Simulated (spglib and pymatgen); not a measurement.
Space group C2/c (No. 15); a = 10.725 Å, b = 10.720 Å, c = 14.069 Å, α = 90.00°, β = 101.19°, γ = 90.00°

```
atom  site  symmetry       x       y       z
----  ----  --------  ------  ------  ------
Na      8f         1  0.4652  0.3127  0.1210
Na      8f         1  0.2812  0.0623  0.3727
Al      8f         1  0.0983  0.1890  0.1503
Al      8f         1  0.1483  0.4354  0.3501
Se      4e         2  0.0000  0.0552  0.2500
Se      4e         2  0.0000  0.5692  0.2500
Se      8f         1  0.1990  0.0624  0.0480
Se      8f         1  0.2572  0.3120  0.2508
Se      8f         1  0.0515  0.3125  0.4562
```

### Question
List the strongest reflections for Cu Kα radiation (λ = 1.54184 Å).

### Answer
Simulated powder pattern, Cu Kα, λ = 1.54184 Å (kinematic, ideal powder, no thermal factors, no anomalous dispersion; the 30 strongest lines at most, above 1 %, up to 2θ = 90°):

| 2θ (°) | d (Å) | I/Imax (%) | hkl |
|---|---|---|---|
| 12.83 | 6.901 | 16 | (002) |
| 16.20 | 5.473 | 17 | (-1 1 2) |
| 18.63 | 4.763 | 19 | (112) |
| 21.21 | 4.190 | 16 | (-1 1 3) |
| 25.39 | 3.508 | 95 | (-2 2 2) |
| 25.43 | 3.502 | 96 | (221) |
| 25.82 | 3.450 | 27 | (004) |
| 28.53 | 3.129 | 97 | (-2 2 3) |
| 28.60 | 3.121 | 99 | (222) |
| 31.84 | 2.811 | 14 | (-1 3 3) |
| 31.90 | 2.806 | 14 | (312) |
| 32.73 | 2.736 | 69 | (-2 2 4) |
| 32.81 | 2.729 | 68 | (223) |
| 33.77 | 2.654 | 15 | (-3 1 4) |
| 33.85 | 2.648 | 15 | (133) |
| 34.04 | 2.634 | 30 | (-4 0 2) |
| 34.08 | 2.631 | 58 | (041) |
| 34.09 | 2.630 | 28 | (400) |
| 47.17 | 1.927 | 34 | (-4 0 6) |
| 47.27 | 1.923 | 68 | (045) |
| 47.35 | 1.920 | 34 | (404) |
| 48.00 | 1.895 | 100 | (-4 4 1) |
| 49.13 | 1.855 | 17 | (-2 2 7) |
| 49.24 | 1.851 | 17 | (226) |
| 55.11 | 1.667 | 22 | (620)+(261) |
| 56.80 | 1.621 | 14 | (-2 6 3) |
| 56.85 | 1.619 | 14 | (621) |
| 70.21 | 1.341 | 15 | (-8 0 2) |
| 70.24 | 1.340 | 15 | (080) |
| 87.28 | 1.117 | 14 | (-4 4 11) |

Coordinates from mp-17060 of the Materials Project (computed, not measured). (spglib and pymatgen; tolerance 0.01 Å.)
